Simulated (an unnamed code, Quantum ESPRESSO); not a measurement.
# C4 chain between two Al chains: ballistic transmission, part 2 of 4

Wanted: the transmission near the Fermi level and the conductance of this junction: C4 chain between two Al chains.

Quantum ESPRESSO 7.5; plane-wave DFT, LDA, GBRV ultrasoft pseudopotentials; cross-check by the unnamed code with PAW datasets.

So far. Step 2 (Ground state): The run needed 27 iterations to bring the estimated error under 1e-07 Ry; the largest force on any atom, held or free, is 2.42 eV/Å.

### Step 3. Transmission with pwcond.x

Level of this step: transmission by pwcond, lead and junction from one cell; plane-wave DFT, LDA, GBRV ultrasoft pseudopotentials (Quantum ESPRESSO).

prefixt takes both regions from one run: the lead from 0 to bdl, the scattering region from bdl to bds (units of alat). ikind = 1 puts the same lead on both sides. The program's T_tot counts both spins in a run without spin; the tables below give T per spin.

Input file cond.in:

```
&inputcond
  outdir = './out'
  prefixt = 'scf'
  tran_file = 'cond.dat'
  bdl = 0.6400000000
  bds = 4.4947733333
  ikind = 1
  ewind = 4.0
  epsproj = 1e-05
  nz1 = 7
  energy0 = 2.0
  denergy = -0.1
/
1
  0.00000000 0.00000000 1.00000000
41
```

Command:

```bash
> OMP_NUM_THREADS=1 mpirun -n 2 pwcond.x -in cond.in > cond.out
```

Log:

```text
[banner, memory and clock lines left out]
Program PWCOND v.7.5 starts

          URL

     ./out/scf.save/

     IMPORTANT: XC functional enforced from input :
     Exchange-correlation= PZ
                           (   1   1   0   0   0   0   0)
     Any further DFT definition will be discarded
     Please, verify this is what you really want

     negative rho (up, down):  2.270E-04 0.000E+00
     Reading collected, re-writing distributed wavefunctions

===== INPUT FILE containing all the regions =====

     GEOMETRY:

     lattice parameter (alat)  =      14.1729  a.u.
     the volume                =   12796.4112 (a.u.)^3
     the cross section         =     200.8724 (a.u.)^2
     l of the unit cell        =       4.4948 (alat)
     number of atoms/cell      =           16
     number of atomic types    =            2

     crystal axes: (cart. coord. in units of alat)
               a(1) = (  1.0000  0.0000  0.0000 )
               a(2) = (  0.0000  1.0000  0.0000 )
               a(3) = (  0.0000  0.0000  4.4948 )

   Cartesian axes

     site n.     atom                  positions (alat units)
          1        Al     tau(  1)=(  0.5000  0.5000  4.4948  )
          2        Al     tau(  2)=(  0.5000  0.5000  0.3200  )
          3        Al     tau(  3)=(  0.5000  0.5000  0.6400  )
          4        Al     tau(  4)=(  0.5000  0.5000  0.9600  )
          5        Al     tau(  5)=(  0.5000  0.5000  1.2800  )
          6        Al     tau(  6)=(  0.5000  0.5000  1.6000  )
          7        C      tau(  7)=(  0.5000  0.5000  1.8341  )
          8        C      tau(  8)=(  0.5000  0.5000  1.9981  )
          9        C      tau(  9)=(  0.5000  0.5000  2.1767  )
         10        C      tau( 10)=(  0.5000  0.5000  2.3407  )
         11        Al     tau( 11)=(  0.5000  0.5000  2.5748  )
         12        Al     tau( 12)=(  0.5000  0.5000  2.8948  )
         13        Al     tau( 13)=(  0.5000  0.5000  3.2148  )
         14        Al     tau( 14)=(  0.5000  0.5000  3.5348  )
         15        Al     tau( 15)=(  0.5000  0.5000  3.8548  )
         16        Al     tau( 16)=(  0.5000  0.5000  4.1748  )

     nr1s                      =           54
     nr2s                      =           54
     nr3s                      =          240
     nr1sx                     =           54
     nr2sx                     =           54
     nr3sx                     =          240
     nr1                       =           60
     nr2                       =           60
     nr3                       =          270
     nr1x                      =           60
     nr2x                      =           60
     nr3x                      =          270

 _______________________________
  Radii of nonlocal spheres:

     type       ibeta     ang. mom.          radius (alat units)
       Al         1         0                    0.1354
       Al         2         1                    0.1354
       Al         3         2                    0.1354
       C          1         0                    0.0930
       C          2         0                    0.0930
       C          3         1                    0.0930
       C          4         1                    0.0930
----- General information -----

--- T calc. with identical leads (ikind=1) ---

     nrx                       =           54
     nry                       =           54
     nz1                       =            7

     energy0               =         2.0E+00
     denergy               =        -1.0E-01
     nenergy               =         41
     ecut2d                =         3.4E+01
     ewind                 =         4.0E+00
     epsproj               =         1.0E-05

     number of k_|| points=    1
                       cryst. coord.
        k(    1) = (   0.0000000   0.0000000), wk =   1.0000000
----- Information about left/right lead -----

     nocros                   =            9
     noins                    =            9
     norb                     =           27
     norbf                    =          131
     nrz                      =           34

      iorb      type   ibeta   ang. mom.   m       position (alat)
        1        1       1        0        1   taunew(   1)=(  0.5000  0.5000  0.0000)
        2        1       2        1        1   taunew(   2)=(  0.5000  0.5000  0.0000)
        3        1       2        1        2   taunew(   3)=(  0.5000  0.5000  0.0000)
        4        1       2        1        3   taunew(   4)=(  0.5000  0.5000  0.0000)
        5        1       3        2        1   taunew(   5)=(  0.5000  0.5000  0.0000)
        6        1       3        2        2   taunew(   6)=(  0.5000  0.5000  0.0000)
        7        1       3        2        3   taunew(   7)=(  0.5000  0.5000  0.0000)
        8        1       3        2        4   taunew(   8)=(  0.5000  0.5000  0.0000)
        9        1       3        2        5   taunew(   9)=(  0.5000  0.5000  0.0000)
       10        1       1        0        1   taunew(  10)=(  0.5000  0.5000  0.3200)
       11        1       2        1        1   taunew(  11)=(  0.5000  0.5000  0.3200)
       12        1       2        1        2   taunew(  12)=(  0.5000  0.5000  0.3200)
       13        1       2        1        3   taunew(  13)=(  0.5000  0.5000  0.3200)
       14        1       3        2        1   taunew(  14)=(  0.5000  0.5000  0.3200)
       15        1       3        2        2   taunew(  15)=(  0.5000  0.5000  0.3200)
       16        1       3        2        3   taunew(  16)=(  0.5000  0.5000  0.3200)
       17        1       3        2        4   taunew(  17)=(  0.5000  0.5000  0.3200)
       18        1       3        2        5   taunew(  18)=(  0.5000  0.5000  0.3200)
       19        1       1        0        1   taunew(  19)=(  0.5000  0.5000  0.6400)
       20        1       2        1        1   taunew(  20)=(  0.5000  0.5000  0.6400)
       21        1       2        1        2   taunew(  21)=(  0.5000  0.5000  0.6400)
       22        1       2        1        3   taunew(  22)=(  0.5000  0.5000  0.6400)
       23        1       3        2        1   taunew(  23)=(  0.5000  0.5000  0.6400)
       24        1       3        2        2   taunew(  24)=(  0.5000  0.5000  0.6400)
       25        1       3        2        3   taunew(  25)=(  0.5000  0.5000  0.6400)
       26        1       3        2        4   taunew(  26)=(  0.5000  0.5000  0.6400)
       27        1       3        2        5   taunew(  27)=(  0.5000  0.5000  0.6400)
    k slab    z(k)  z(k+1)     crossing(iorb=1,norb)
    1   0.0000 0.0188 0.0188   111111111000000000000000000
    2   0.0188 0.0376 0.0188   111111111000000000000000000
[...]
117        1       2        1        3   taunew( 117)=(  0.5000  0.5000  3.5348)
      118        1       3        2        1   taunew( 118)=(  0.5000  0.5000  3.5348)
      119        1       3        2        2   taunew( 119)=(  0.5000  0.5000  3.5348)
      120        1       3        2        3   taunew( 120)=(  0.5000  0.5000  3.5348)
      121        1       3        2        4   taunew( 121)=(  0.5000  0.5000  3.5348)
      122        1       3        2        5   taunew( 122)=(  0.5000  0.5000  3.5348)
      123        1       1        0        1   taunew( 123)=(  0.5000  0.5000  3.8548)
      124        1       2        1        1   taunew( 124)=(  0.5000  0.5000  3.8548)
      125        1       2        1        2   taunew( 125)=(  0.5000  0.5000  3.8548)
      126        1       2        1        3   taunew( 126)=(  0.5000  0.5000  3.8548)
      127        1       3        2        1   taunew( 127)=(  0.5000  0.5000  3.8548)
      128        1       3        2        2   taunew( 128)=(  0.5000  0.5000  3.8548)
      129        1       3        2        3   taunew( 129)=(  0.5000  0.5000  3.8548)
      130        1       3        2        4   taunew( 130)=(  0.5000  0.5000  3.8548)
      131        1       3        2        5   taunew( 131)=(  0.5000  0.5000  3.8548)
 ngper, shell number =          545          70
 ngper, n2d =          545         129
---  E-Ef =    2.0000000  k =    0.0000000   0.0000000
---  ie =          1  ik =          1
 Nchannels of the left tip =            3
 Right moving states:
   k1(2pi/a)   k2(2pi/a)   E-Ef (eV)
   0.1624266   0.0000060   2.0000000
  -0.3727050   0.0000018   2.0000000
  -0.3727050   0.0000018   2.0000000
 Left moving states:
   k1(2pi/a)   k2(2pi/a)   E-Ef (eV)
  -0.1624266   0.0000060   2.0000000
   0.3727050   0.0000018   2.0000000
   0.3727050   0.0000018   2.0000000

 to transmit
 Band j to band i transmissions and reflections:
    j         i     |T_ij|^2    |R_ij|^2

    1 -->     1     0.00018     0.99982
    1 -->     2     0.00000     0.00000
    1 -->     3     0.00000     0.00000
   Total T_j, R_j =    0.00018  0.99982

    2 -->     1     0.00000     0.00000
    2 -->     2     0.89613     0.01549
    2 -->     3     0.00000     0.08838
   Total T_j, R_j =    0.89613  0.10387

    3 -->     1     0.00000     0.00000
    3 -->     2     0.00000     0.08838
    3 -->     3     0.89613     0.01549
   Total T_j, R_j =    0.89613  0.10387

E-Ef(ev), T(x2 spins) =    2.0000000   3.5848926
---  E-Ef =    1.9000000  k =    0.0000000   0.0000000
---  ie =          2  ik =          1
 Nchannels of the left tip =            3
 Right moving states:
   k1(2pi/a)   k2(2pi/a)   E-Ef (eV)
   0.1535680   0.0000060   1.9000000
  -0.3859885   0.0000018   1.9000000
  -0.3859885   0.0000018   1.9000000
 Left moving states:
   k1(2pi/a)   k2(2pi/a)   E-Ef (eV)
  -0.1535680   0.0000060   1.9000000
   0.3859885   0.0000018   1.9000000
   0.3859885   0.0000018   1.9000000

 to transmit
 Band j to band i transmissions and reflections:
    j         i     |T_ij|^2    |R_ij|^2

    1 -->     1     0.00026     0.99974
    1 -->     2     0.00000     0.00000
    1 -->     3     0.00000     0.00000
   Total T_j, R_j =    0.00026  0.99974

    2 -->     1     0.00000     0.00000
    2 -->     2     0.90569     0.00967
    2 -->     3     0.00000     0.08464
   Total T_j, R_j =    0.90569  0.09431

    3 -->     1     0.00000     0.00000
    3 -->     2     0.00000     0.08464
    3 -->     3     0.90569     0.00967
   Total T_j, R_j =    0.90569  0.09431

E-Ef(ev), T(x2 spins) =    1.9000000   3.6232627
---  E-Ef =    1.8000000  k =    0.0000000   0.0000000
---  ie =          3  ik =          1
 Nchannels of the left tip =            3
 Right moving states:
   k1(2pi/a)   k2(2pi/a)   E-Ef (eV)
   0.1445626   0.0000060   1.8000000
  -0.3995598   0.0000019   1.8000000
  -0.3995598   0.0000019   1.8000000
 Left moving states:
   k1(2pi/a)   k2(2pi/a)   E-Ef (eV)
  -0.1445626   0.0000060   1.8000000
   0.3995598   0.0000019   1.8000000
   0.3995598   0.0000019   1.8000000

 to transmit
 Band j to band i transmissions and reflections:
    j         i     |T_ij|^2    |R_ij|^2

    1 -->     1     0.00033     0.99967
    1 -->     2     0.00000     0.00000
    1 -->     3     0.00000     0.00000
   Total T_j, R_j =    0.00033  0.99967

    2 -->     1     0.00000     0.00000
    2 -->     2     0.91663     0.00562
    2 -->     3     0.00000     0.07775
   Total T_j, R_j =    0.91663  0.08337

    3 -->     1     0.00000     0.00000
    3 -->     2     0.00000     0.07775
    3 -->     3     0.91663     0.00562
   Total T_j, R_j =    0.91663  0.08337

E-Ef(ev), T(x2 spins) =    1.8000000   3.6671650
[... further energies and points left out ...]
---  E-Ef =   -1.8000000  k =    0.0000000   0.0000000
---  ie =         39  ik =          1
 Nchannels of the left tip =            1
 Right moving states:
   k1(2pi/a)   k2(2pi/a)   E-Ef (eV)
  -0.1048010   0.0000063  -1.8000000
 Left moving states:
   k1(2pi/a)   k2(2pi/a)   E-Ef (eV)
   0.1048010   0.0000063  -1.8000000

 to transmit
 Band j to band i transmissions and reflections:
    j         i     |T_ij|^2    |R_ij|^2

    1 -->     1     0.00013     0.99987
   Total T_j, R_j =    0.00013  0.99987

E-Ef(ev), T(x2 spins) =   -1.8000000   0.0002533
---  E-Ef =   -1.9000000  k =    0.0000000   0.0000000
---  ie =         40  ik =          1
 Nchannels of the left tip =            1
 Right moving states:
   k1(2pi/a)   k2(2pi/a)   E-Ef (eV)
  -0.1171385   0.0000063  -1.9000000
 Left moving states:
   k1(2pi/a)   k2(2pi/a)   E-Ef (eV)
   0.1171385   0.0000063  -1.9000000

 to transmit
 Band j to band i transmissions and reflections:
    j         i     |T_ij|^2    |R_ij|^2

    1 -->     1     0.00015     0.99985
   Total T_j, R_j =    0.00015  0.99985

E-Ef(ev), T(x2 spins) =   -1.9000000   0.0002941
---  E-Ef =   -2.0000000  k =    0.0000000   0.0000000
---  ie =         41  ik =          1
 Nchannels of the left tip =            1
 Right moving states:
   k1(2pi/a)   k2(2pi/a)   E-Ef (eV)
  -0.1291374   0.0000063  -2.0000000
 Left moving states:
   k1(2pi/a)   k2(2pi/a)   E-Ef (eV)
   0.1291374   0.0000063  -2.0000000

 to transmit
 Band j to band i transmissions and reflections:
    j         i     |T_ij|^2    |R_ij|^2

    1 -->     1     0.00017     0.99983
   Total T_j, R_j =    0.00017  0.99983

E-Ef(ev), T(x2 spins) =   -2.0000000   0.0003354
   T_tot     2.00000      0.35849E+01
   T_tot     1.90000      0.36233E+01
   T_tot     1.80000      0.36672E+01
   T_tot     1.70000      0.37186E+01
   T_tot     1.60000      0.37789E+01
   T_tot     1.50000      0.38469E+01
   T_tot     1.40000      0.39165E+01
   T_tot     1.30000      0.39754E+01
   T_tot     1.20000      0.39959E+01
   T_tot     1.10000      0.39114E+01
   T_tot     1.00000      0.39902E+01
   T_tot     0.90000      0.39364E+01
   T_tot     0.80000      0.38646E+01
   T_tot     0.70000      0.37795E+01
   T_tot     0.60000      0.36717E+01
   T_tot     0.50000      0.35352E+01
   T_tot     0.40000      0.33926E+01
   T_tot     0.30000      0.32984E+01
   T_tot     0.20000      0.33059E+01
   T_tot     0.10000      0.34118E+01
   T_tot    -0.00000      0.34844E+01
   T_tot    -0.10000      0.32645E+01
   T_tot    -0.20000      0.26349E+01
   T_tot    -0.30000      0.17531E+01
   T_tot    -0.40000      0.00000E+00
   T_tot    -0.50000      0.00000E+00
   T_tot    -0.60000      0.00000E+00
   T_tot    -0.70000      0.00000E+00
   T_tot    -0.80000      0.00000E+00
   T_tot    -0.90000      0.00000E+00
   T_tot    -1.00000      0.00000E+00
   T_tot    -1.10000      0.00000E+00
   T_tot    -1.20000      0.00000E+00
   T_tot    -1.30000      0.13570E-04
   T_tot    -1.40000      0.73048E-04
   T_tot    -1.50000      0.12408E-03
   T_tot    -1.60000      0.16972E-03
   T_tot    -1.70000      0.21224E-03
   T_tot    -1.80000      0.25330E-03
   T_tot    -1.90000      0.29408E-03
   T_tot    -2.00000      0.33539E-03

Note: The following floating-point exceptions are signalling: IEEE_UNDERFLOW_FLAG
Note: The following floating-point exceptions are signalling: IEEE_UNDERFLOW_FLAG
```

Numbers from this step:

| Property | Result |
| --- | --- |
| lead channels at the Fermi level, one spin | 2 |
| transmission at the Fermi level, one spin | 1.742 |
| conductance | 1.742 G₀ |

Per spin. The open channels by energy, zero at the Fermi level:

```tsv
energy (eV)	open channels
-2.00	1
-1.90	1
-1.80	1
-1.70	1
-1.60	1
-1.50	1
-1.40	1
-1.20	0
-1.10	0
-1.00	0
-0.90	0
-0.80	0
-0.70	0
-0.60	0
-0.50	0
-0.40	0
-0.30	2
-0.20	2
-0.10	2
0.00	2
0.10	2
0.20	2
0.30	2
0.40	2
0.50	2
0.60	2
0.70	2
0.80	3
0.90	3
1.00	3
1.10	3
1.20	3
1.40	3
1.50	3
1.60	3
1.70	3
1.80	3
1.90	3
2.00	3
```

Per spin. Table of transmission by energy, zero at the Fermi level:

```tsv
energy (eV)	transmission
-2.00	1.7e-4
-1.80	1.3e-4
-1.60	8.5e-5
-1.40	3.7e-5
-1.20	0
-1.00	0
-0.90	0
-0.70	0
-0.50	0
-0.30	0.877
-0.10	1.63
0.00	1.74
0.10	1.71
0.30	1.65
0.50	1.77
0.70	1.89
0.90	1.97
1.00	2.00
1.20	2.00
1.40	1.96
1.60	1.89
1.80	1.83
2.00	1.79
```

At no point does T exceed the number of channels.

(Part 2 of 4 ends here.)

[Logs are printed without paths, hosts, clocks, repeated set-up lines and the standing remarks that a program may print on its own settings, such as how far it seeks lower states.]

[Hosts, paths, dates, database ids (printed as entryN), source tags and the programs' standing remarks are cut or masked in the printed files.]

[Maps of the electrostatic potential energy from the unnamed code leave out the sawtooth potential of an applied field or a dipole correction, so their vacuum need not be flat; planar profiles and work functions include it.]
